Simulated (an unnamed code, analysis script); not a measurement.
# Calculated records

Some values are withheld and marked by numbers in brackets.

```
Fixed-spin-moment curve of TiAu
1.0
     3.25400    0.00000    0.00000
     0.00000    3.25400    0.00000
     0.00000    0.00000    3.25400
Ti Au
1 1
Direct
  0.50000 0.50000 0.50000
  0.00000 0.00000 0.00000
# method: PBE, PAW set soft_2; collinear runs at fixed total moment and in a field on the spins (and 4 further levels or steps)
# program: the unnamed code and analysis script 1
# settings of one run: cutoff 420 eV, 10×10×10 k-mesh, Fermi-Dirac occupations, smearing width 0.1 eV
# cost: 15 runs, 83 s in all on 1 thread of Arm Neoverse V2, shared host (the runs of this entry)
# notes: I·N/2 = 1.2 is over 1, so the state without spin is unstable to a uniform moment.
# state of the free run: ferromagnetic
# net moment of the free run: 0.884 μB
# energy of the free run from the state without spin: -11.8 meV a cell
# lowest of the fixed moments tried: [1]
# dM/dB between 0 and 100 T: 0.524 μB a cell per 1000 T
```

**Question.** What are the withheld values?

[1] lowest of the fixed moments tried (TiAu): M = 0.714 μB, -10.6 meV. Among the fixed moments, E(M) falls 10.6 meV below the state without spin and is lowest near 0.714 μB on this grid.

[Logs and program files are shortened in this print: banners, set-up blocks, solver, clock and traceback lines can be left out without a mark of their own.]

[Logs are printed without paths, hosts, clocks, repeated set-up lines and the standing remarks that a program may print on its own settings, such as how far it seeks lower states.]

[Hosts, paths, dates, database ids (printed as entryN), source tags and the programs' standing remarks are cut or masked in the printed files.]
